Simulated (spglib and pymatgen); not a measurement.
## Hf$_{6}$Be$_{15}$Cu$_{8}$: one structure

This cell was written in a non-standard basis with a shifted origin.

```yaml
crystal:
  lattice:
    - [5.51197, 0.00000, 5.51197]
    - [0.00000, 5.51197, 5.51197]
    - [-11.02394, 0.00000, 0.00000]
  atoms:
    - { symbol: Be, position: [0.45999, 0.43817, 0.91873] }
    - { symbol: Be, position: [0.45999, 0.93817, 0.41873] }
    - { symbol: Be, position: [0.95999, 0.43817, 0.91873] }
    - { symbol: Be, position: [0.95999, 0.78965, 0.24299] }
    - { symbol: Be, position: [0.45999, 0.43817, 0.41873] }
    - { symbol: Be, position: [0.95999, 0.93817, 0.91873] }
    - { symbol: Be, position: [0.45999, 0.93817, 0.91873] }
    - { symbol: Be, position: [0.25703, 0.78965, 0.24299] }
    - { symbol: Be, position: [0.95999, 0.93817, 0.41873] }
    - { symbol: Be, position: [0.95999, 0.78965, 0.59447] }
    - { symbol: Be, position: [0.25703, 0.78965, 0.89151] }
    - { symbol: Be, position: [0.95999, 0.08669, 0.24299] }
    - { symbol: Be, position: [0.95999, 0.08669, 0.59447] }
    - { symbol: Be, position: [0.66295, 0.08669, 0.59447] }
    - { symbol: Be, position: [0.66295, 0.08669, 0.94595] }
    - { symbol: Cu, position: [0.46931, 0.68351, 0.79606] }
    - { symbol: Cu, position: [0.95999, 0.19283, 0.04140] }
    - { symbol: Cu, position: [0.95999, 0.19283, 0.79606] }
    - { symbol: Cu, position: [0.45067, 0.19283, 0.28674] }
    - { symbol: Cu, position: [0.95999, 0.68351, 0.79606] }
    - { symbol: Cu, position: [0.45067, 0.19283, 0.04140] }
    - { symbol: Cu, position: [0.95999, 0.68351, 0.04140] }
    - { symbol: Cu, position: [0.46931, 0.68351, 0.55072] }
    - { symbol: Hf, position: [0.36659, 0.03157, 0.62203] }
    - { symbol: Hf, position: [0.55339, 0.84477, 0.21543] }
    - { symbol: Hf, position: [0.36659, 0.43817, 0.62203] }
    - { symbol: Hf, position: [0.95999, 0.43817, 0.62203] }
    - { symbol: Hf, position: [0.55339, 0.43817, 0.21543] }
    - { symbol: Hf, position: [0.95999, 0.43817, 0.21543] }
```

Problem. Find the space group, the conventional cell and the occupied Wyckoff positions.

Solution. Cubic, point group m-3m, Pearson symbol cF116; the primitive cell holds 29 atoms. Sites, in one of the equivalent choices of origin:

Space group Fm-3m (No. 225); a = 11.0239 Å, b = 11.0239 Å, c = 11.0239 Å, α = 90.00°, β = 90.00°, γ = 90.00°

```csv
atom,site,symmetry,x,y,z
Hf,24e,4m.m,0.0000,0.0000,0.2967
Be,32f,.3m,0.3243,0.3243,0.3243
Be,24d,m.mm,0.0000,0.2500,0.2500
Be,4a,m-3m,0.0000,0.0000,0.0000
Cu,32f,.3m,0.1227,0.1227,0.1227
```

Structure: Materials Project mp-1212455, relaxed with DFT. Analysis: spglib and pymatgen, 0.01 Å.
